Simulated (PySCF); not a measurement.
SiBr₃, SMILES Br[Si](Br)Br, multiplicity 2. Geometry optimised at r2SCAN-D4/def2-SVP.

Computed equilibrium geometry at r2SCAN-D4/def2-SVP (PySCF confirms it by a frequency run) as bond lengths and angles, and its point group:
point group C3v.
Atoms: Si1 Br2 Br3 Br4. Bonded distances (Å): Si1–Br2 2.230, Si1–Br3 2.230, Si1–Br4 2.230. Angles (°): Br2–Si1–Br3 110.0, Br2–Si1–Br4 110.0, Br3–Si1–Br4 110.0.
Charge 0, spin multiplicity 2.
